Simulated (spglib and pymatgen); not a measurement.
**Tb₂AlFe₃ in R-3m**

```cif
data_Al3Fe9Tb6
_chemical_formula_sum 'Tb6 Al3 Fe9'
_space_group_name_H-M_alt 'R-3m :H'
_space_group_IT_number 166
_space_group_name_Hall '-R 3 2"'
_cell_length_a 5.23144
_cell_length_b 5.23144
_cell_length_c 12.72775
_cell_angle_alpha 90.000
_cell_angle_beta 90.000
_cell_angle_gamma 120.000
loop_
_atom_site_label
_atom_site_type_symbol
_atom_site_symmetry_multiplicity
_atom_site_Wyckoff_symbol
_atom_site_fract_x
_atom_site_fract_y
_atom_site_fract_z
_atom_site_occupancy
Tb1 Tb 6 c 0.00000 0.00000 0.37728 1
Al1 Al 3 a 0.00000 0.00000 0.00000 1
Fe1 Fe 9 d 0.50000 0.50000 0.50000 1
```

Problem. How many optical modes are there at Γ, of which symmetry, and which show in IR and Raman spectra?

Solution. Point group -3m, 6 atoms in the primitive cell, 18 modes. Γ = A1g + Eg + A1u + 4A2u + 5Eu. Acoustic: A2u + Eu. IR active: 3A2u + 4Eu. Raman active: A1g + Eg. Silent: A1u. (Labels as in phonopy's character tables, standard setting.)

Structure: Materials Project mp-1217696, relaxed with DFT. By spglib and pymatgen, symprec 0.01 Å.
